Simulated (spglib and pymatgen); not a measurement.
This cell was written in a non-standard basis with a shifted origin.

```
DyPPt
1.0
    2.43350    -4.70074     1.97503
    0.12726    -1.66448     3.50197
   -4.09407    -0.32815    -0.00719
Dy P Pt
1 1 1
Direct
  0.27387   0.72711   0.02575
  0.94053   0.56044   0.35908
  0.60720   0.89377   0.69242
```

Q: What is the symmetry of this crystal? Give space group, standard cell and sites.

A: Hexagonal, point group -6m2, Pearson symbol hP3; the primitive cell holds 3 atoms. Sites, in one of the equivalent choices of origin:

Space group P-6m2 (No. 187); a = b = 4.1072 Å, c = 3.8795 Å, α = β = 90.00°, γ = 120.00°

| atom | site | symmetry | x | y | z |
|---|---|---|---|---|---|
| Dy | 1a | -6m2 | 0.0000 | 0.0000 | 0.0000 |
| P | 1f | -6m2 | 0.6667 | 0.3333 | 0.5000 |
| Pt | 1d | -6m2 | 0.3333 | 0.6667 | 0.5000 |

The structure is the DFT-relaxed one (GGA, GGA+U or r2SCAN) of Materials Project entry mp-16326. Analysis: spglib and pymatgen, 0.01 Å.
